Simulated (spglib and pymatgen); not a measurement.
# Co3Ni: a form to analyse

Space group P6₃/mmc (No. 194); a = 4.9459 Å, b = 4.9459 Å, c = 4.0001 Å, α = 90.00°, β = 90.00°, γ = 120.00°

```csv
atom,site,symmetry,x,y,z
Co,6h,mm2,0.1650,0.3300,0.2500
Ni,2d,-6m2,0.6667,0.3333,0.2500
```

Question: Compute the powder pattern for Cu Kα radiation (λ = 1.54184 Å).

Answer: Simulated powder pattern, Cu Kα, λ = 1.54184 Å (kinematic, ideal powder, no thermal factors, no anomalous dispersion; the 30 strongest lines at most, above 1 %, up to 2θ = 90°):

```tsv
2θ (°)	d (Å)	I/Imax (%)	hkl
42.20	2.142	25	(2 0 -2 0)
45.34	2.000	27	(0002)
48.20	1.888	100	(2 0 -2 1)
63.66	1.462	13	(2 0 -2 2)
77.14	1.236	14	(2 2 -4 0)
85.85	1.132	16	(2 0 -2 3)
```

Structure: Materials Project mp-1183837, relaxed with DFT. Analysis: spglib and pymatgen, 0.01 Å.
